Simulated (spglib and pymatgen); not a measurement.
Simulated powder pattern, Fe Kα, λ = 1.93735 Å (kinematic, ideal powder, no thermal factors, no anomalous dispersion; the 14 strongest lines at most, above 1 %, up to 2θ = 90°):

| 2θ (°) | I/Imax (%) |
|---|---|
| 34.81 | 28 |
| 34.93 | 57 |
| 44.28 | 41 |
| 45.58 | 40 |
| 45.68 | 100 |
| 49.62 | 11 |
| 53.00 | 21 |
| 54.33 | 50 |
| 54.59 | 36 |
| 66.39 | 9.8 |
| 69.28 | 7.0 |
| 73.78 | 21 |
| 79.56 | 14 |
| 84.63 | 8.1 |

Q: Which structure gives this pattern?
A) Lu(SiNi)2, I4/mmm (No. 139), a = b = 3.8870 Å, c = 9.4303 Å, α = β = γ = 90.00°
B) SmSiPt3, P4mm (No. 99), a = b = 4.0651 Å, c = 5.4611 Å, α = β = γ = 90.00°
C) LuSiPt, Pnma (No. 62), a = 6.8166 Å, b = 4.2247 Å, c = 7.3605 Å, α = β = γ = 90.00°
D) Eu(SiPt)2, I4/mmm (No. 139), a = b = 4.2396 Å, c = 9.9676 Å, α = β = γ = 90.00°

A: C, LuSiPt, Pnma (No. 62), a = 6.8166 Å, b = 4.2247 Å, c = 7.3605 Å, α = β = γ = 90.00°

Other candidates: Eu(SiPt)2, DFT-relaxed, Materials Project mp-1076931; SmSiPt3, DFT-relaxed, Materials Project mp-1207210; Lu(SiNi)2, DFT-relaxed, Materials Project mp-12100.

Coordinates from mp-1101919 of the Materials Project (computed, not measured). By spglib and pymatgen, symprec 0.01 Å.
